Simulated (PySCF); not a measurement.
Method: B3LYP-D3(BJ)/def2-TZVP // PBE0-D4/def2-TZVP (PySCF 2.14.0). All species are isolated molecules in the gas phase. One relaxed conformer stands for a flexible species; it need not be the lowest. B3LYP has the VWN-RPA correlation part, as in Gaussian. Delta-SCF ions had no search for a lower state. Excitations are Tamm–Dancoff values on a coarser integration grid. The basis has no diffuse functions, so Rydberg states are missing or too high.

Reference species (SMILES): `Cl[SiH2]O[SiH3]` (Si–O–Si–Cl torsion 41°) (neutral, multiplicity 1).

```
Item                                      Result
--------------------------------------  --------
S1 oscillator strength                     0.000
S1–T1 gap (TDA)                          0.29 eV
vertical ionisation energy (Delta-SCF)  10.69 eV
LUMO                                    -0.32 eV
```

Changed species: `Cl[SiH2]O` (H–O–Si–Cl torsion 61°) (X = hydroxy; the reference has X = siloxy).

Q: Predict the effect on the S1 oscillator strength, S1–T1 gap (TDA), vertical ionisation energy (Delta-SCF) and LUMO.

A: the S1 oscillator strength hardly moves; the S1–T1 gap (TDA) is nearly the same; the vertical ionisation energy (Delta-SCF) rises by 0.48 eV, to 11.17 eV; the LUMO increases by 0.21 eV, to -0.11 eV.
